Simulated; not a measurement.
# Sc2NO2 MXene monolayer in a perpendicular field

Aim: how the Sc2NO2 MXene monolayer screens a field along its normal, and what the field does to its bands. A positive field points along +c.

Method: plane-wave DFT, PBE-D3(BJ), built-in PAW.

## Step 1: Set-up

The cell holds 5 atoms: 2 O, 2 Sc and 1 N. Cell: a = 3.155 Å, b = 3.155 Å, c = 40.822 Å, α = 90.0°, β = 90.0°, γ = 120.0°. Vacuum lies along c.

## Step 2: Relaxation

The starting cell is a guess, so the in-plane lattice and the atoms are relaxed first, with the slab cut off from its images along the normal.

The input, input.yaml:

```yaml
crystal:
  lattice:
    - [3.15458, 0.0, 0.0]
    - [-1.57729, 2.7319464183, 0.0]
    - [0.0, 0.0, 40.8216887729]
  atoms:
    - { symbol: O, position: [0.3333333333, 0.6666666667, 0.4397172322] }
    - { symbol: Sc, position: [0.6666666667, 0.3333333333, 0.4695085319], spin: 1.0 }
    - { symbol: "N", position: [0.0, 0.0, 0.5] }
    - { symbol: Sc, position: [0.3333333333, 0.6666666667, 0.5304914681], spin: 1.0 }
    - { symbol: O, position: [0.6666666667, 0.3333333333, 0.5602827678] }
  periodic: [true, true, false]
magnetization:
  spin_polarized: true
kpoints:
  mp_grid: { grid: [12, 12, 1] }
hamiltonian:
  xc: pbe
  dispersion: d3bj
scf:
  occupations: { method: fermi_dirac, width: 0.05 }
  convergence: { dr2_threshold: 1.0e-09 }
relax:
  f_tol: 0.004
  max_steps: 90
  cell: {}
output:
  write_potential: true
  write_density: true
  volumetric_format: npy
```

On the command line:

```bash
$ dft run input.yaml --threads 2 --pin off --max-ram 3072MiB --backend cpu --events-out ev --progress --plain --runs-dir out
```

Numbers of over 12 decimals in the logs are rounded to 6 here.

The log of the run:

```text
Warning: relax.cell: scf.convergence.dr2_threshold = 1e-9 eV is looser than the 2.24560853062e-10 eV advised for a relaxation that steers and ends on the stress (1e-10 eV for each atom of the cell: 5, times the square of relax.cell.stress_2d_tol = 0.05 N/m over 14.9 Å (the atoms' height at the walk's start and 5 Å past either face), 3.351e-2 GPa, over a crystal's default 0.05). What an SCF threshold leaves in a stress goes as its square root, and in the free energy as the threshold itself, and one threshold admits the most on a small cell: [figures from the program's tests cut] Set scf.convergence.dr2_threshold to 2.24560853062e-10 eV or tighter. [rest of the remark cut]
Engine: dft, x86_64-unknown-linux-gnu
Pseudopotentials: kind: paw
Pseudopotential: O, paw, valence charge 6, recommended cutoff 420 eV (normal), O.paw
Pseudopotential: Sc, paw, valence charge 11, recommended cutoff 420 eV (normal), Sc.paw
Pseudopotential: N, paw, valence charge 5, recommended cutoff 420 eV (normal), N.paw
Functional definition: PBE
  parameter kappa = 0.804
  parameter beta = 0.066725
  exchange = pbe_x(kappa = kappa, mu = beta*pi^2/3)
  correlation = pbe_c(beta = beta)
Crystal: 5 atoms, lattice volume = 351.807 Å³
Basis set: ecut = 420 eV, 6797 PW (Γ), exchange–correlation on 48×48×576 points (8 copies of the dense FFT grid, shifted against one another)
Bands: 26, of which v1, the nominal top of the filled ones, is band 20 counted from 1 (19 counted from 0)
Symmetry: 12 space group operations
Space group: P-3m1 (ITA 164), of the structure as read, at distance tolerance 7.1e-5 Å
Magnetic group: BNS 164.85 (UNI 1315), of the structure as read, at distance tolerance 7.1e-5 Å
k-points: 19 of 144
Non-local potential: O, projectors of the file, l = 0: 2, l = 1: 2, l = 2: 1
Non-local potential: Sc, projectors of the file, l = 0: 3, l = 1: 2, l = 2: 3, l = 3: 1
Non-local potential: N, projectors of the file, l = 0: 2, l = 1: 2, l = 2: 1
PAW form: soft (Blöchl's): semilocal exchange-correlation on the pseudo side does not see the compensation charge
PAW one-centre angular grid: O, 110 points (default); XC on 64 Gauss nodes
PAW one-centre angular grid: Sc, 590 points (default); XC on 64 Gauss nodes
PAW one-centre angular grid: N, 110 points (default); XC on 64 Gauss nodes
Initial density: superposition of atomic densities (neutral atoms: chi_scale 0, normalization atom)
Starting moments: Σ|m| = 2 μB on 2 of 5 sites
Initial wavefunctions: pseudopotential atomic-orbital guess
Functional: x = pbe(κ = 0.804, μ = 0.219515), c = pbe(β = 0.066725)
SCF iter   1: F=—  HF=-5800.133497 eV  |F-HF|=—  |Δ(HF+E_count)|=         —  Δρ=3.79e-2 (↑3.79e-2 ↓2.83e-2)  dr2=1.61e1  dr2_m=6.14e-1  M=0.297 μB ∫|m|=0.363 μB  β_m=0.30  ethr=3.10e-3  ⟨swp⟩=11.2  Hψ=6823  notcnv=0
Mixer restart at iter 1: flushing history
preconditioner: auto → LDOS  [metal: Δε(μ)=0.028 eV  Ē_g=17.770 eV  σ=0.050 eV  W_gap=0.14  n_scr=24 (ndim 8)  ℏωp=11.7 eV  f_vac=0.794  D(μ)=6.27/eV (n_scr^D=22)]
spin=Collinear: LDOS preconditioning applied to the charge; magnetization (m = ρ↑ − ρ↓) channel mixes plain (no charge-response kernel on spin).
SCF iter   2: F=—  HF=-5798.006504 eV  |F-HF|=—  |Δ(HF+E_count)|=    2.13e0  Δρ=2.48e-2 (↑2.48e-2 ↓1.92e-2)  dr2=7.12e0  dr2_m=3.05e-1  M=0.244 μB ∫|m|=0.304 μB  β_m=0.55  ethr=3.10e-3  ⟨swp⟩=4.3  Hψ=2523  notcnv=0  defer=64
SCF iter   3: F=—  HF=-5796.587706 eV  |F-HF|=—  |Δ(HF+E_count)|=    1.42e0  Δρ=5.67e-3 (↑5.20e-3 ↓5.67e-3)  dr2=4.15e-1  dr2_m=1.03e-2  M=0.094 μB ∫|m|=0.123 μB  β_m=0.67  ethr=3.10e-3  ⟨swp⟩=4.9  Hψ=2702  notcnv=0  defer=64
SCF iter   4: F=—  HF=-5796.668561 eV  |F-HF|=—  |Δ(HF+E_count)|=   8.09e-2  Δρ=2.01e-3 (↑2.01e-3 ↓1.83e-3)  dr2=5.99e-2  dr2_m=4.47e-4  M=0.041 μB ∫|m|=0.046 μB  β_m=0.64  ethr=1.07e-3  ⟨swp⟩=4.1  Hψ=2631  notcnv=0  defer=60
SCF iter   5: F=—  HF=-5796.666856 eV  |F-HF|=—  |Δ(HF+E_count)|=         —  Δρ=6.97e-4 (↑6.97e-4 ↓5.75e-4)  dr2=4.29e-3  dr2_m=2.93e-4  M=0.028 μB ∫|m|=0.035 μB  β_m=0.64  ethr=1.53e-4  ⟨swp⟩=3.7  Hψ=2346  notcnv=0  defer=60
SCF iter   6: F=—  HF=-5796.669372 eV  |F-HF|=—  |Δ(HF+E_count)|=   2.52e-3  Δρ=3.56e-4 (↑3.56e-4 ↓1.96e-4)  dr2=1.16e-3  dr2_m=9.16e-5  M=0.025 μB ∫|m|=0.030 μB  β_m=0.75  ethr=1.10e-5  ⟨swp⟩=2.6  Hψ=1796  notcnv=0  defer=60
SCF iter   7: F=—  HF=-5796.669919 eV  |F-HF|=—  |Δ(HF+E_count)|=   5.46e-4  Δρ=1.04e-4 (↑1.04e-4 ↓7.03e-5)  dr2=7.48e-5  dr2_m=1.30e-5  M=0.020 μB ∫|m|=0.025 μB  β_m=0.82  ethr=2.98e-6  ⟨swp⟩=3.8  Hψ=2039  notcnv=0  defer=60
SCF iter   8: F=—  HF=-5796.669990 eV  |F-HF|=—  |Δ(HF+E_count)|=   7.12e-5  Δρ=6.42e-5 (↑6.42e-5 ↓3.41e-5)  dr2=1.78e-5  dr2_m=6.17e-6  M=0.016 μB ∫|m|=0.020 μB  β_m=0.91  ethr=1.92e-7  ⟨swp⟩=3.6  Hψ=2230  notcnv=0  defer=60
SCF iter   9: F=—  HF=-5796.669999 eV  |F-HF|=—  |Δ(HF+E_count)|=   9.35e-6  Δρ=3.58e-5 (↑2.66e-5 ↓3.58e-5)  dr2=2.44e-6  dr2_m=2.88e-6  M=0.012 μB ∫|m|=0.015 μB  β_m=0.96  ethr=4.56e-8  ⟨swp⟩=3.3  Hψ=1972  notcnv=0  defer=60
SCF iter  10: F=—  HF=-5796.670002 eV  |F-HF|=—  |Δ(HF+E_count)|=   2.53e-6  Δρ=2.62e-5 (↑2.27e-5 ↓2.62e-5)  dr2=3.31e-7  dr2_m=1.87e-6  M=0.009 μB ∫|m|=0.012 μB  β_m=0.98  ethr=6.25e-9  ⟨swp⟩=3.6  Hψ=2135  notcnv=0  defer=60
SCF iter  11: F=—  HF=-5796.670005 eV  |F-HF|=—  |Δ(HF+E_count)|=   3.56e-6  Δρ=1.13e-5 (↑8.78e-6 ↓1.13e-5)  dr2=4.47e-7  dr2_m=1.97e-7  M=0.003 μB ∫|m|=0.004 μB  β_m=0.96  ethr=8.49e-10  ⟨swp⟩=4.3  Hψ=2572  notcnv=0  defer=60
SCF iter  12: F=—  HF=-5796.670006 eV  |F-HF|=—  |Δ(HF+E_count)|=   9.71e-7  Δρ=2.51e-6 (↑1.39e-6 ↓2.51e-6)  dr2=3.02e-8  dr2_m=4.38e-9  M=0.000 μB ∫|m|=0.000 μB  β_m=0.98  ethr=8.49e-10  ⟨swp⟩=3.7  Hψ=2295  notcnv=0  defer=60
SCF iter  13: F=—  HF=-5796.670006 eV  |F-HF|=—  |Δ(HF+E_count)|=   1.71e-7  Δρ=5.43e-7 (↑5.43e-7 ↓4.15e-7)  dr2=5.96e-10  dr2_m=4.38e-10  M=-0.000 μB ∫|m|=0.000 μB  β_m=0.99  ethr=7.75e-11  ⟨swp⟩=3.7  Hψ=2278  notcnv=0  defer=60
SCF iter  14: F=—  HF=-5796.670006 eV  |F-HF|=—  |Δ(HF+E_count)|=   1.57e-8  Δρ=1.94e-7 (↑1.48e-7 ↓1.94e-7)  dr2=2.38e-10  dr2_m=4.34e-11  M=-0.000 μB ∫|m|=0.000 μB  β_m=0.93  ethr=1.53e-12  ⟨swp⟩=3.5  Hψ=2360  notcnv=0  defer=60
SCF iter  15: F=-5796.670006 eV  HF=-5796.670006 eV  |F-HF|=1.17e-10  |Δ(HF+E_count)|=  3.26e-10  Δρ=5.07e-8 (↑5.07e-8 ↓4.99e-8)  dr2=1.56e-11  dr2_m=4.33e-12  M=-0.000 μB ∫|m|=0.000 μB  ethr=1.00e-12  ⟨swp⟩=8.2  Hψ=6692  notcnv=0
[...]
relax step   4: F+E_penalty+E_count = -5798.24249198 eV  Δ(F+E_penalty+E_count) = -7.231e-3 eV  max|allowed force component| = 3.410e-2 eV/Å  Δτ_max = 0.0376 Å  P = +0.151 N/m  Ω = 366.691 Å³  energy of the carried Pulay correction = -8.873e-3 eV  fix = [c, alpha, beta]  reactions: c +0.000 N/m  (10 SCF iters, accepted)
[...]
relax step   5: F+E_penalty+E_count = -5798.24236941 eV  Δ(F+E_penalty+E_count) = +1.226e-4 eV  max|allowed force component| = 8.251e-3 eV/Å  Δτ_max = 0.0113 Å  P = -0.083 N/m  Ω = 367.824 Å³  energy of the carried Pulay correction = -9.533e-3 eV  fix = [c, alpha, beta]  reactions: c -0.000 N/m  (10 SCF iters, accepted)
[...]
relax step   6: F+E_penalty+E_count = -5798.24251742 eV  Δ(F+E_penalty+E_count) = -1.480e-4 eV  max|allowed force component| = 4.554e-5 eV/Å  Δτ_max = 0.0010 Å  P = +0.002 N/m  Ω = 367.601 Å³  energy of the carried Pulay correction = -9.403e-3 eV  fix = [c, alpha, beta]  reactions: c +0.000 N/m  (7 SCF iters, accepted)
[...]
relax step   7: F+E_penalty+E_count = -5798.25468116 eV  Δ(F+E_penalty+E_count) = -1.216e-2 eV  max|allowed force component| = 1.149e-3 eV/Å  Δτ_max = 0.0000 Å  P = +0.254 N/m  Ω = 367.601 Å³  fix = [c, alpha, beta]  reactions: c +0.000 N/m  stress off target by 2.54e-1 N/m on what of the cell is left free  SCF on the basis re-selected at this cell (its energy is not comparable with the rows above)  (7 SCF iters)
[...]
relax step   8: F+E_penalty+E_count = -5798.25443456 eV  Δ(F+E_penalty+E_count) = +2.466e-4 eV  max|allowed force component| = 2.358e-3 eV/Å  Δτ_max = 0.0024 Å  P = +0.016 N/m  Ω = 368.282 Å³  energy of the carried Pulay correction = -3.877e-4 eV  fix = [c, alpha, beta]  reactions: c +0.000 N/m  (8 SCF iters, accepted)
iter 1 solved again at ethr=6.08e-8 eV; its pass at ethr=3.10e-3 eV (dr2=2.37e-5 eV) is discarded
SCF iter   1: F=—  HF=-5798.254682 eV  |F-HF|=—  |Δ(HF+E_count)|=         —  Δρ=5.89e-6 (↑5.89e-6 ↓5.87e-6)  dr2=2.69e-8  dr2_m=1.72e-11  M=-0.000 μB ∫|m|=0.000 μB  β_m=0.65  ethr=6.08e-8  ⟨swp⟩=8.2  Hψ=11444  notcnv=0
preconditioner: auto → LDOS  [metal: Δε(μ)=0.073 eV  Ē_g=17.215 eV  σ=0.050 eV  W_gap=0.35  n_scr=22 (ndim 8)  ℏωp=11.4 eV  f_vac=0.815  D(μ)=2.58/eV (n_scr^D=14)]
spin=Collinear: LDOS preconditioning applied to the charge; magnetization (m = ρ↑ − ρ↓) channel mixes plain (no charge-response kernel on spin).
SCF iter   2: F=—  HF=-5798.254802 eV  |F-HF|=—  |Δ(HF+E_count)|=   1.20e-4  Δρ=2.06e-6 (↑2.04e-6 ↓2.06e-6)  dr2=5.71e-9  dr2_m=1.49e-11  M=-0.000 μB ∫|m|=0.000 μB  β_m=0.57  ethr=6.91e-11  ⟨swp⟩=4.4  Hψ=2716  notcnv=0
SCF iter   3: F=—  HF=-5798.254832 eV  |F-HF|=—  |Δ(HF+E_count)|=   3.01e-5  Δρ=7.40e-7 (↑7.23e-7 ↓7.40e-7)  dr2=9.81e-10  dr2_m=1.36e-11  M=-0.000 μB ∫|m|=0.000 μB  β_m=0.75  ethr=1.46e-11  ⟨swp⟩=3.2  Hψ=1601  notcnv=0
SCF iter   4: F=-5798.254841 eV  HF=-5798.254841 eV  |F-HF|=1.31e-9  |Δ(HF+E_count)|=   9.54e-6  Δρ=8.02e-8 (↑8.02e-8 ↓7.99e-8)  dr2=4.73e-11  dr2_m=1.28e-11  M=-0.000 μB ∫|m|=0.000 μB  ethr=2.51e-12  ⟨swp⟩=10.2  Hψ=7302  notcnv=0
the starting moments were not kept: the SCF closed with an absolute magnetisation of 2.2e-4 μB, where they sum to 2 μB in size (2 sites). That is at most 0.1 of that sum.
SCF 9 converged in 4 iterations: F = -5798.254841 eV  dr2 = 4.73e-11
relax step   9: F+E_penalty+E_count = -5798.25484144 eV  Δ(F+E_penalty+E_count) = -4.069e-4 eV  max|allowed force component| = 2.306e-3 eV/Å  Δτ_max = 0.0000 Å  P = +0.020 N/m  Ω = 368.282 Å³  fix = [c, alpha, beta]  reactions: c +0.000 N/m  stress off target by 1.98e-2 N/m on what of the cell is left free  SCF on the basis re-selected at this cell (its energy is not comparable with the rows above)  (4 SCF iters)
basis re-selected at this cell: Δ(F+E_penalty+E_count) = -4.069e-4 eV, ΔP = +0.004 N/m vs the last step (what re-selecting the basis moved, of the pressure what is left beyond the Pulay correction that the steps carried, after the strain that the cell walked since its last selection, with what the two solves' SCF thresholds leave and, on support functions, any second-order correction that the steps lacked; it is no m [...]
WARN: The output density's exchange-correlation potential varies sharply where the density is thin. Do not read a vacuum level from v_tot or v_xc, or from such a field of the output density. On a cell that repeats whose density bears no net charge and no dipole along the vacuum's axis use v_es (v_loc + v_h of the components); under efield.dipole_correction with no amplitude use v_es + v_field, which holds any externa [...]
SCF converged after 4 iterations
Magnetization: -0.0002 μB (19.4999 up, 19.5001 down)
Absolute magnetization: 0.0002 μB (∫|ρ↑−ρ↓|, with the PAW one-centre terms)
Spin contamination: 0.0000 ħ² per cell (⟨S²⟩ above its minimum at these occupations)
Per-site moments (μB) at R_I (Å): [(-3.346781675718183e-5, 0.835221), (1.9138612830461047e-6, 0.835221), (-0.000125222, 0.964116), (1.9138612830798924e-6, 0.835221), (-3.346781675717293e-5, 0.835221)]
Free energy (F): -5798.254841 eV
Harris-Foulkes:  -5798.254841 eV  (|F-HF|=1.31e-9)
Internal energy: -5798.233897 eV  (E = F + TS)
E sigma→0 (E₀):  -5798.244369 eV
Entropy (-TS):   -0.020945 eV (-4.189 meV/atom)
Fermi energy:    -7.322588 eV
--- Per-component energies (eV) ---
  E_band       = -899.915294
  E_kinetic    = 1006.148779
  E_local      = -128546.463303  (includes V_loc(G=0)·N_el)
  E_nonlocal   = 300.338409
  E_hartree    = 63592.655861
  E_xc         = -419.532658
  E_vxc        = -527.172226  (∫ρ·V_xc dr)
  E_paw        = -2351.385756  (= ΣΔE_a)
  E_vpaw       = -318.083253  (= ΣTr[D̂ρ^β])
  E_aug_tail   = 0.005006  (compensation charges beyond the density's cutoff)
  E_ewald      = 60620.931187
  E_disp       = -0.931422  (pairwise vdW)
  E_smearing   = -0.020945  (= −TS)
  E_closure    = -0.000000  (closes the sum)
  Σ components = -5798.254841   (vs F -5798.254841, Δ=0.00e0)
--- Forces (eV/Å), atoms counted from 1 ---
  atom   1  O     -0.00000000    -0.00000000     0.00116508
  atom   2  Sc     0.00000000     0.00000000    -0.00230614
  atom   3  N      0.00000000     0.00000000     0.00000000
  atom   4  Sc    -0.00000000    -0.00000000     0.00230614
  atom   5  O      0.00000000     0.00000000    -0.00116508
  max |Σ_I F_I| component: 9.25e-18 eV/Å
--- 2D stress c σ (N/m, compression-positive) ---
        0.019782       0.000000      -0.000000
        0.000000       0.019782      -0.000000
       -0.000000      -0.000000       0.000000
  P = ½ c Tr σ = 0.0198 N/m
--- Band table (eV; the first three rows and the last of 38) ---
  k-point 0 ↑: bands = [... 16 lower, -9.2298, -7.3615, -6.7056, -6.7056, -2.7013, -2.7013, -2.5285, -1.9009, ... 2 higher]
  k-point 1 ↑: bands = [... 16 lower, -9.1545, -7.2515, -7.0256, -6.8248, -2.7460, -2.5487, -2.5415, -1.9117, ... 2 higher]
  k-point 2 ↑: bands = [... 16 lower, -9.0152, -7.7210, -7.1046, -7.0944, -2.9738, -2.3415, -2.2108, -1.8759, ... 2 higher]
  k-point 18 ↓: bands = [... 16 lower, -8.8964, -8.6931, -7.8728, -7.8728, -2.7559, -2.1233, -2.1233, -1.8446, ... 2 higher]
  the weakly bound empty levels are not read free of the cell's end (no_gap_told)
--- Relaxed structure (7 steps of the walk, 7 accepted, 2 SCFs on fresh bases) ---
  F+E_penalty+E_count = -5798.25484144 eV   max|allowed force component| = 2.306e-3 eV/Å   (the final SCF, on the basis selected at the relaxed cell)
  cell:  # Å, volume = 368.2823 Å³
    - [3.227600, 0.0, 0]
    - [-1.613800, 2.795183, 0]
    - [0, 0, 40.8216887729]
  atoms:
    - { symbol: O, position: [0.333333, 0.666667, 0.446039] }
    - { symbol: Sc, position: [0.666667, 0.333333, 0.465441] }
    - { symbol: N, position: [0, 0, 0.5] }
    - { symbol: Sc, position: [0.333333, 0.666667, 0.534559] }
    - { symbol: O, position: [0.666667, 0.333333, 0.553961] }
```

Wall time 6.4 min (2 threads of Intel Xeon at 2.50GHz (Skylake/Cascade Lake), shared host); peak memory 0.84 GiB; 11 min of CPU time.

The steps of the relaxation:

```tsv
step	energy less that of the first step (eV)	largest force component (eV/Å)	volume (Å³)
1	0.0000	4.6025	351.81
2	-1.4562	1.2671	365.09
3	-1.5653	0.2329	365.60
4	-1.5725	0.0341	366.69
5	-1.5724	0.0083	367.82
6	-1.5725	0.0000	367.60
7*	-1.5847	0.0011	367.60
8	-1.5844	0.0024	368.28
9*	-1.5848	0.0023	368.28
```

Relaxation steps marked * repeat the geometry before them on a plane-wave basis chosen anew for their cell, so energy and pressure can jump there.

Forces are held to the 12 operations that the run works with; a distortion that breaks them can't arise in this run.

```tsv
cell as run	before	after	change
a (Å)	3.155	3.228	+2.3 %
b (Å)	3.155	3.228	+2.3 %
```

The atoms that moved most (Å, along periodic axes as changes of fractional coordinates times the final cell, across vacuum about the mean position):

```tsv
atom	dx	dy	dz	length
O5	0.000	0.000	-0.258	0.258
O1	0.000	0.000	0.258	0.258
Sc2	0.000	0.000	-0.166	0.166
Sc4	0.000	0.000	0.166	0.166
```

Final coordinates:

```cif
data_structure
_symmetry_space_group_name_H-M 'P 1'
_symmetry_Int_Tables_number 1
_cell_length_a 3.2276
_cell_length_b 3.2276
_cell_length_c 40.8217
_cell_angle_alpha 90.000
_cell_angle_beta 90.000
_cell_angle_gamma 120.000
_cell_volume 368.28
loop_
_atom_site_label
_atom_site_type_symbol
_atom_site_fract_x
_atom_site_fract_y
_atom_site_fract_z
_atom_site_occupancy
O1 O 0.33333 0.66667 0.44604 1
Sc2 Sc 0.66667 0.33333 0.46544 1
N3 N 0.00000 0.00000 0.50000 1
Sc4 Sc 0.33333 0.66667 0.53456 1
O5 O 0.66667 0.33333 0.55396 1
```

Numbers from this step:

```yaml
energy_at_zero_smearing: -5798.2444 eV
```

The lattice constant a goes from 3.155 to 3.228 Å.

(Continued in part 2 of 2.)

[Logs are printed without paths, hosts, clocks, repeated set-up lines and the standing remarks that a program may print on its own settings, such as how far it seeks lower states.]

[Hosts, paths, dates, database ids (printed as entryN), source tags and the programs' standing remarks are cut or masked in the printed files.]

[Maps of the electrostatic potential energy from the program leave out the sawtooth potential of an applied field or a dipole correction, so their vacuum need not be flat; planar profiles and work functions include it.]
